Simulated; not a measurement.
A set of cells, compared by their band gap.

Cell A: a slab of MgO (rock salt, Fm-3m) cut along (100), 12 atoms, square cell of 3.01 Å (9.0 Å²), symmetry P4/nmm, 10.7 Å thick under 16 Å of vacuum, in-plane vectors held at the crystal's; planes from bottom to top: MgO × 6; all atoms within 0.5 Å of the crystal's sites, in a cell too small to show a reconstruction; spin state with PBE: run without spin, k-point mesh 10×10×1.
```xyz
12
Lattice="3.0077 0.0000 0.0000 0.0000 3.0077 0.0000 0.0000 0.0000 26.6339" Properties=species:S:1:pos:R:3 pbc="T T T"
Mg     0.0000     0.0000    10.1220
Mg     1.5039     1.5039     8.0237
Mg     0.0000     0.0000    14.3795
Mg     1.5039     1.5039    12.2544
Mg     0.0000     0.0000    18.6102
Mg     1.5039     1.5039    16.5119
O      1.5039     1.5039    10.1302
O      0.0000     0.0000     7.9746
O      1.5039     1.5039    14.3811
O      0.0000     0.0000    12.2528
O      1.5039     1.5039    18.6593
O      0.0000     0.0000    16.5037
```

Cell B: a slab of MgO (rock salt, Fm-3m) cut along (111), 15 atoms, hexagonal cell of 3.01 Å (7.8 Å²), symmetry P-3m1, 16.4 Å thick under 16 Å of vacuum, in-plane vectors held at the crystal's; planes from bottom to top: H | O | Mg | O | Mg | O | Mg | O | Mg | O | Mg | O | Mg | O | H; added, foreign or displaced atoms, above the top plane and below the bottom plane: two times H bound to 1 O at 0.96 Å; spin state with PBE: run without spin, k-point mesh 11×11×1.
```yaml
crystal:
  lattice:
    - [3.00773, 0.00000, 0.00000]
    - [1.50387, 2.60477, 0.00000]
    - [0.00000, 0.00000, 32.69396]
  atoms:
    - { symbol: O, position: [0.00000, 0.00000, 0.27918] }
    - { symbol: Mg, position: [0.33333, 0.33333, 0.31190] }
    - { symbol: O, position: [0.66667, 0.66667, 0.34971] }
    - { symbol: Mg, position: [0.00000, 0.00000, 0.38732] }
    - { symbol: O, position: [0.33333, 0.33333, 0.42488] }
    - { symbol: Mg, position: [0.66667, 0.66667, 0.46244] }
    - { symbol: O, position: [0.00000, 0.00000, 0.50000] }
    - { symbol: Mg, position: [0.33333, 0.33333, 0.53756] }
    - { symbol: O, position: [0.66667, 0.66667, 0.57512] }
    - { symbol: Mg, position: [0.00000, 0.00000, 0.61268] }
    - { symbol: O, position: [0.33333, 0.33333, 0.65029] }
    - { symbol: Mg, position: [0.66667, 0.66667, 0.68810] }
    - { symbol: O, position: [0.00000, 0.00000, 0.72082] }
    - { symbol: H, position: [0.00000, 0.00000, 0.24978] }
    - { symbol: H, position: [0.00000, 0.00000, 0.75022] }
```

Computed with an electronic-structure code (plane waves, PAW), the program's default PAW set, cutoff 420 eV, 500 eV for r2SCAN. The structures are at rest with PBE, within the held lattices; other levels are single points on them. HSE06 runs on coarser k-point meshes, which give the PBE gaps of the finer ones within 0.03 eV. Neutral cells; Fermi-Dirac smearing of at most 0.05 eV in the solids, energies taken to zero width. The lattices are those relaxed with PBE, so at other levels the solids can be strained, which adds to the spread. No structure search was made; lower ones may exist. No correction for cell size. A dispersion term ran beside these levels; it doesn't touch the electrons. Gaps are highest filled to lowest empty Kohn-Sham level on the run's k-point mesh, states of defects and surfaces included; edges off the mesh make the true gap smaller, and under 0.08 eV counts as none.

Q: What does r2SCAN give for the band gap of each cell (eV)?

A: 
```json
[
 {"cell": "A", "r2SCAN": "4.25"},
 {"cell": "B", "r2SCAN": "3.27"}
]
```

With r2SCAN the value of A exceeds that of B by 0.98 eV.

Q: And at the other levels?

A: 
| system | PBE | HSE06 |
|---|---|---|
| A | 3.61 | 4.97 |
| B | 2.57 | 3.79 |

With PBE the value of A exceeds that of B by 1.04 eV. With HSE06 the value of A exceeds that of B by 1.18 eV.

The program is a code for electronic structure.
